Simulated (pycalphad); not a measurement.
CALPHAD calculation (pycalphad, COST 507 light-alloy database (1999)), 1 atm. The data set is of 1999 and partly superseded. Amounts are mole fractions of atoms.

Q: Give the equilibrium state of Al-30.71Ta (wt.%) at 752 °C.

A: liquid, fraction 0.753, with 0.16 Ta wt.%; AL3M_D022, fraction 0.247, with 69.1 Ta wt.%.

Q: Give the equilibrium state of Al-30.71Ta (wt.%) at 452 °C.

A: fcc, fraction 0.752, with 0.11 Ta wt.%; AL3M_D022, fraction 0.248, with 69.1 Ta wt.%.

Database names, with the compositions (at.%) that they take in these runs: AL3M_D022: Al 75 Ta 25.
